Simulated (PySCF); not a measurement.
Precursor series Sc F-NH2. Isolated molecules, 0 K electronic values unless said otherwise. One relaxed conformer stands for each flexible species; it need not be the lowest.

Method: PySCF 2.14.0 with B3LYP-D3(BJ)/def2-TZVP // BP86-D3(BJ)/def2-SVP. B3LYP has the VWN-RPA correlation part, as in Gaussian. 

```csv
species,HOMO (eV),HOMO–LUMO gap (eV)
0 of 3 F replaced by NH2 ([Sc(F)3]),…,7.89
1 of 3 F replaced by NH2 ([Sc(F)2(NH2)]),-7.32,4.99
2 of 3 F replaced by NH2 ([Sc(F)(NH2)2]),-6.78,…
3 of 3 F replaced by NH2,-6.33,5.01
```

**Question.** Fill in the missing entries.

**Answer.** 
- 0 of 3 F replaced by NH2 ([Sc(F)3]), HOMO (eV): -10.92
- 2 of 3 F replaced by NH2 ([Sc(F)(NH2)2]), HOMO–LUMO gap (eV): 5.00
